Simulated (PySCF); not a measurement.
Gas-phase reaction: 3 GaH + 5 C3H6 (propylene) → 3 Ga(CH3)3 + 3 C2H2 (acetylene)

Energies from PySCF, thermal terms from the rigid-rotor harmonic-oscillator model, ideal gas at 1 bar. † marks an energy on the PBE0/def2-TZVP geometry and frequencies; other levels use their own. MP2 freezes the core. 6-31G* has spherical d functions here. All species are closed-shell singlets. Ga: all electrons, no relativistic terms. GaH: computed as isolated molecules; such fragments, hydroxides, amides, oligomers or adducts are transient or little studied in the gas. MP2 isn't extrapolated to the basis-set limit.

```
level              ΔH°(298 K), kJ
-----------------  --------------
HF/6-31G*                      66
M06-2X/def2-TZVP†               ?
MP2/def2-TZVPP†              -247
PBE/def2-SVP                    ?
PBE0/def2-TZVP                -51
r2SCAN/def2-TZVP†               ?
```

Task: Some entries are withheld; supply them.

Result: 
- M06-2X/def2-TZVP†, ΔH°(298 K), kJ: -122
- PBE/def2-SVP, ΔH°(298 K), kJ: 22
- r2SCAN/def2-TZVP†, ΔH°(298 K), kJ: -116
